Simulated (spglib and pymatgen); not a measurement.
Sr2Al7Ge in P4mm

Space group P4mm (No. 99); a = 4.4731 Å, b = 4.4731 Å, c = 11.0878 Å, α = 90.00°, β = 90.00°, γ = 90.00°

```tsv
atom	site	symmetry	x	y	z
Sr	1a	4mm	0.0000	0.0000	0.9992
Sr	1b	4mm	0.5000	0.5000	0.5010
Al	2c	2mm.	0.0000	0.5000	0.2506
Al	2c	2mm.	0.0000	0.5000	0.7502
Al	1a	4mm	0.0000	0.0000	0.6178
Al	1a	4mm	0.0000	0.0000	0.3805
Al	1b	4mm	0.5000	0.5000	0.8824
Ge	1b	4mm	0.5000	0.5000	0.1174
```

All Al atoms are moved by 0.15 Å along [110], the rest is kept.

Q: Which space group has the crystal after this change?

A: Monoclinic, point group m (order 2, from 8), Pearson symbol mS20. (No energy is implied.) Sites in one of the equivalent settings:

Space group Cm (No. 8); a = b = 6.3260 Å, c = 11.0878 Å, α = β = γ = 90.00°

| atom | site | symmetry | x | y | z |
|---|---|---|---|---|---|
| Sr | 2a | m | 0.0000 | 0.0000 | 0.9992 |
| Sr | 2a | m | 0.0000 | 0.5000 | 0.5010 |
| Al | 4b | 1 | 0.2737 | 0.2500 | 0.2506 |
| Al | 4b | 1 | 0.2737 | 0.2500 | 0.7502 |
| Al | 2a | m | 0.0237 | 0.0000 | 0.6178 |
| Al | 2a | m | 0.0237 | 0.0000 | 0.3805 |
| Al | 2a | m | 0.0237 | 0.5000 | 0.8824 |
| Ge | 2a | m | 0.0000 | 0.5000 | 0.1174 |

Structure: Materials Project mp-1218856, relaxed with DFT. Analysis: spglib and pymatgen, 0.01 Å.
